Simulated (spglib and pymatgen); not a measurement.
Space group Fm-3m (No. 225); a = b = c = 10.5684 Å, α = β = γ = 90.00°

```json
[
 {"atom": "Rb", "site": "8c", "symmetry": "-43m", "x": "0.2500", "y": "0.2500", "z": "0.2500"},
 {"atom": "Li", "site": "4b", "symmetry": "m-3m", "x": "0.5000", "y": "0.5000", "z": "0.5000"},
 {"atom": "Eu", "site": "4a", "symmetry": "m-3m", "x": "0.0000", "y": "0.0000", "z": "0.0000"},
 {"atom": "Cl", "site": "24e", "symmetry": "4m.m", "x": "0.0000", "y": "0.0000", "z": "0.2563"}
]
```

Treat the ions as point charges Rb +1, Li +1, Eu +3, Cl -1: what are the Madelung potentials and the lattice sum per formula unit?

Ewald energy -70.96 eV per Rb2LiEuCl6 (-6846 kJ/mol). Potentials: Rb (8c) -7.34 V, Li (4b) -12.77 V, Eu (4a) -21.01 V, Cl (24e) 8.57 V (zero of potential: the cell average). This is the point-charge term alone, without repulsion, polarisation or covalency.

Coordinates from mp-1113978 of the Materials Project (computed, not measured). Analysis: spglib and pymatgen, 0.01 Å.
